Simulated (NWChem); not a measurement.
```tsv
	SMILES	formula	geometry optimised at
A	C=C(F)[SiH2]F	C2H4F2Si	B3LYP/6-31G* (spherical d)
B	C=C[SiH](F)F	C2H4F2Si	B3LYP/6-31G* (spherical d)
C	C(#CC)C(F)F	C4H4F2	B3LYP/6-31G* (spherical d)
D	C1[C@H](F)C=C1F	C4H4F2	B3LYP/6-31G* (spherical d)
```

Rank by dipole moment, lowest first, as NWChem gives it at PBE0/def2-TZVP. Flexible species stand in one conformer each, which need not be the lowest.

A (0.26 D), D (1.33 D), B (2.25 D), C (3.13 D)
